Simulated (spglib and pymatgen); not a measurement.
Space group P4/mbm (No. 127); a = b = 7.3317 Å, c = 3.6251 Å, α = β = γ = 90.00°

```csv
atom,site,symmetry,x,y,z
Dy,4h,m.2m,0.1759,0.3241,0.5000
Ni,4g,m.2m,0.3813,0.1187,0.0000
Sn,2a,4/m..,0.0000,0.0000,0.0000
```

All Sn atoms are moved by 0.15 Å along [111], the rest is kept.

**Question.** Give the symmetry of the changed crystal and its independent sites.

**Answer.** Monoclinic, point group m (order 2, from 16), Pearson symbol mS20. (No energy is implied.) Sites in one of the equivalent settings:

Space group Cm (No. 8); a = b = 10.3686 Å, c = 3.6251 Å, α = β = γ = 90.00°

```
atom  site  symmetry       x       y       z
----  ----  --------  ------  ------  ------
Dy      2a         m  0.6759  0.5000  0.5000
Dy      2a         m  0.3241  0.5000  0.5000
Dy      4b         1  0.5000  0.1759  0.5000
Ni      2a         m  0.3813  0.0000  0.0000
Ni      2a         m  0.6187  0.0000  0.0000
Ni      4b         1  0.0000  0.1187  0.0000
Sn      4b         1  0.2637  0.2500  0.0137
```

Coordinates from mp-1079840 of the Materials Project (computed, not measured). By spglib and pymatgen, symprec 0.01 Å.
